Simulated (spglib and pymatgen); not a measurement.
## NaIn$_{3}$: one structure

NaIn3 is taken in the cubic space group Pm-3m (No. 221), the Cu3Au type structure, Pearson symbol cP4. Lattice parameters: a = 4.6480 Å, b = 4.6480 Å, c = 4.6480 Å, α = 90.00°, β = 90.00°, γ = 90.00°. Na on 1a sees 12 In at 3.287 Å (cuboctahedral). In on 3c sees 8 In at 3.287 Å and 4 Na at 3.287 Å (cuboctahedral). (Neighbours: up to the widest gap in distance over summed covalent radii, below 1.35, at either atom.)

Task: Which lines does a powder of this crystal give with Cu Kα radiation (λ = 1.54184 Å)?

Result: Simulated powder pattern, Cu Kα, λ = 1.54184 Å (kinematic, ideal powder, no thermal factors, no anomalous dispersion; the 30 strongest lines at most, above 1 %, up to 2θ = 90°):

| 2θ (°) | d (Å) | I/Imax (%) | hkl |
|---|---|---|---|
| 19.09 | 4.648 | 18 | (100) |
| 27.13 | 3.287 | 16 | (110) |
| 33.39 | 2.684 | 100 | (111) |
| 38.75 | 2.324 | 50 | (200) |
| 43.54 | 2.079 | 8.6 | (210) |
| 47.94 | 1.898 | 6.5 | (211) |
| 55.96 | 1.643 | 33 | (220) |
| 59.68 | 1.549 | 4.2 | (221)+(300) |
| 63.27 | 1.470 | 2.8 | (310) |
| 66.75 | 1.401 | 38 | (311) |
| 70.14 | 1.342 | 11 | (222) |
| 73.46 | 1.289 | 1.8 | (320) |
| 76.72 | 1.242 | 3.2 | (321) |
| 83.13 | 1.162 | 5.1 | (400) |
| 86.29 | 1.127 | 2.5 | (410)+(322) |
| 89.45 | 1.096 | 1.7 | (411)+(330) |

Coordinates from mp-976589 of the Materials Project (computed, not measured). Analysis: spglib and pymatgen, 0.01 Å.
